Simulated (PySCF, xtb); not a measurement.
CCl2F2. Atoms are numbered in the order given.

```xyz
5

F      0.0000     1.0764    -1.1254
C      0.0000     0.0000    -0.3457
F      0.0000    -1.0764    -1.1254
Cl    -1.4698     0.0000     0.6568
Cl     1.4698     0.0000     0.6568
```

The structure is a stationary point at B3LYP-D3(BJ)/def2-SVP.

Computed with IEF-PCM-ωB97X/def2-SVP run with PySCF 2.14.0.

The values are the electrostatic part of the solvation free energy, E(continuum) − E(gas) at the gas-phase geometry, in a cavity of scaled van der Waals radii (PySCF's table); cavitation and dispersion terms are not included. In vacuum the orbital gap is 13.90 eV. The dipole moment in vacuum is 0.30 D.

```tsv
solvent	ε	ΔG(elec) (kcal/mol)	dipole (D)	gap (eV)
water	78.36	-0.6	0.33	13.93
dichloromethane	8.93	-0.5	0.33	13.92
n-hexane	1.88	-0.2	0.31	13.91
```

For comparison, GFN2-xTB/ALPB(water) (xtb, at the GFN2-xTB geometry, all terms of that model) gives 1.1 kcal/mol.
